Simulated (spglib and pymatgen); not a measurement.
This cell was written in a non-standard basis with a shifted origin.

```
CELL_PARAMETERS angstrom
     -3.82324     3.22682    -1.75856
     13.53722     7.34449     0.03718
      9.90931    -0.17234    -5.86826
ATOMIC_POSITIONS crystal
  Ta 0.48319 0.13189 0.42769
  Ta 0.09430 0.52980 0.64089
  Ta 0.28552 0.41615 0.19643
  Ta 0.78686 0.27857 0.83401
  Ta 0.28742 0.35804 0.50577
  Ta 0.42254 0.85804 0.64089
  Ta 0.09430 0.16492 0.50577
  Ta 0.82045 0.22557 0.17127
  Ta 0.88951 0.96915 0.49675
  Ta 0.22677 0.06283 0.24033
  Ta 0.28742 0.33668 0.02713
  Ta 0.42444 0.91615 0.83401
  Ta 0.88951 0.72557 0.24033
  Ta 0.48319 0.56283 0.49675
  Ta 0.35498 0.59736 0.83401
  Ta 0.82045 0.46915 0.42769
  Ta 0.92310 0.77857 0.47159
  Ta 0.28552 0.27857 0.83401
  Ta 0.42254 0.83668 0.16225
  Ta 0.61566 0.02980 0.16225
  Ta 0.74995 0.49233 0.83401
  Ta 0.96001 0.70239 0.83401
  Ta 0.35498 0.09736 0.83401
  Ta 0.22677 0.63189 0.17127
  Ta 0.78686 0.41615 0.19643
  Ta 0.74995 0.20239 0.62395
  Ta 0.61566 0.66492 0.02713
  Ta 0.96001 0.99233 0.04407
  Ta 0.42444 0.77857 0.47159
  Ta 0.92310 0.91615 0.83401
```

Task: Find the space group, the conventional cell and the occupied Wyckoff positions.

Result: Tetragonal, point group 4/mmm, Pearson symbol tP30; the primitive cell holds 30 atoms. Sites, in one of the equivalent choices of origin:

Space group P4₂/mnm (No. 136); a = b = 10.2244 Å, c = 5.3030 Å, α = β = γ = 90.00°

```
atom  site  symmetry       x       y       z
----  ----  --------  ------  ------  ------
Ta      8i       m..  0.1282  0.5345  0.0000
Ta      8i       m..  0.0676  0.2607  0.0000
Ta      8j       ..m  0.3188  0.3188  0.2493
Ta      4g      m.2m  0.1050  0.1050  0.5000
Ta      2a      m.mm  0.0000  0.0000  0.0000
```

Structure: Materials Project mp-569794, relaxed with DFT. Worked out with spglib and pymatgen to 0.01 Å.
